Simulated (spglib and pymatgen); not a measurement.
Simulated powder pattern, Cu Kα, λ = 1.54184 Å (kinematic, ideal powder, no thermal factors, no anomalous dispersion; the 14 strongest lines at most, above 1 %, up to 2θ = 90°):

| 2θ (°) | I/Imax (%) |
|---|---|
| 12.62 | 52 |
| 13.54 | 58 |
| 19.04 | 53 |
| 22.50 | 40 |
| 22.51 | 53 |
| 24.09 | 89 |
| 25.40 | 77 |
| 26.81 | 81 |
| 30.15 | 97 |
| 35.28 | 78 |
| 35.30 | 77 |
| 36.35 | 100 |
| 37.27 | 81 |
| 52.18 | 38 |

Problem. Pick the candidate that matches the pattern.
(A) K6ZnS4, P6₃mc (No. 186), a = b = 9.7927 Å, c = 7.6347 Å, α = β = 90.00°, γ = 120.00°
(B) Zn3S2O9, P2₁/m (No. 11), a = 7.3889 Å, b = 6.6501 Å, c = 7.9243 Å, α = γ = 90.00°, β = 117.76°
(C) Rb2Zn3S4, Ibam (No. 72), a = 5.7476 Å, b = 11.1142 Å, c = 13.5343 Å, α = β = γ = 90.00°
(D) ZnSO4, Pnma (No. 62), a = 8.6020 Å, b = 6.6679 Å, c = 4.7528 Å, α = β = γ = 90.00°

Solution. B, Zn3S2O9, P2₁/m (No. 11), a = 7.3889 Å, b = 6.6501 Å, c = 7.9243 Å, α = γ = 90.00°, β = 117.76°

Other candidates: K6ZnS4, DFT-relaxed, Materials Project mp-1147618; ZnSO4, DFT-relaxed, Materials Project mp-5126; Rb2Zn3S4, DFT-relaxed, Materials Project mp-1189283.

Structure: Materials Project mp-30986, relaxed with DFT. (spglib and pymatgen; tolerance 0.01 Å.)
